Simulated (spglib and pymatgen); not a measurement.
An unreduced description of a crystal follows.

```
BaMn3(PO4)3
1.0
    5.26193    -7.09533     3.40538
    5.26193     7.09533    -3.40538
   -5.26193    -7.09533    10.21614
Ba Mn O P
2 6 24 6
Cartesian
  0.99745  -7.57214   6.84774
  0.99745  -0.47681   1.61027
  3.62842  -9.24947   9.33708
  0.99745 -11.11980  11.03977
  3.62842  -5.89480   9.33708
  3.62842  -2.15414   5.93170
  0.99745  -4.02447   4.22901
 -1.63351  -5.89480   9.33708
 -0.24857  -7.57214   9.37862
  6.25938  -1.74971   0.98095
 -0.46116  -4.00602   5.59592
  2.45606   3.05241  -1.21484
  4.04200  -2.17543   3.73659
  4.80077  -4.04292   2.19054
  0.99745   0.79610   4.07168
  3.21483  -2.17543   1.31604
  0.99745  -1.74971   4.07168
 -0.24857  -0.47681   5.89015
  2.45606  -4.04292   2.86209
  4.04200  -5.87351   4.72142
  2.24348  -7.57214   9.37862
  6.25938   0.79610   0.98095
  2.45606  -4.00602   5.59592
  4.04200   4.91990  -2.08934
 -1.21993  -5.87351   7.14197
 -2.80587  -4.00602   6.26747
 -3.01845  -7.57214   9.29553
  3.21483  -9.27076   7.14197
  3.21483   1.22182   1.31604
  3.21483  -5.87351   7.14197
  4.80077   3.05241  -0.54329
  4.80077  -4.00602   6.26747
  3.62842  -5.03343   5.93170
  0.99745  -0.47681   4.92983
  0.99745  -7.57214  10.33894
  3.62842   4.07981  -0.87906
  3.62842  -3.01552   2.52632
 -1.63351  -5.03343   5.93170
```

Question: Determine the space group and list the independent atoms.

Answer: Orthorhombic, point group mmm, Pearson symbol oI76; the primitive cell holds 38 atoms. Sites, in one of the equivalent choices of origin:

Space group Imma (No. 74); a = 10.524 Å, b = 14.191 Å, c = 6.811 Å, α = β = γ = 90.00°

| atom | site | symmetry | x | y | z |
|---|---|---|---|---|---|
| Ba | 4e | mm2 | 0.0000 | 0.2500 | 0.1155 |
| Mn | 8g | .2. | 0.2500 | 0.6318 | 0.2500 |
| Mn | 4b | 2/m.. | 0.0000 | 0.0000 | 0.5000 |
| P | 4e | mm2 | 0.0000 | 0.2500 | 0.6029 |
| P | 8g | .2. | 0.2500 | 0.0711 | 0.2500 |
| O | 8h | m.. | 0.0000 | 0.1603 | 0.4769 |
| O | 8i | .m. | 0.1184 | 0.2500 | 0.7439 |
| O | 16j | 1 | 0.2107 | 0.1303 | 0.0723 |
| O | 16j | 1 | 0.1386 | 0.0013 | 0.7007 |

Coordinates from mp-1204296 of the Materials Project (computed, not measured). Analysis: spglib and pymatgen, 0.01 Å.
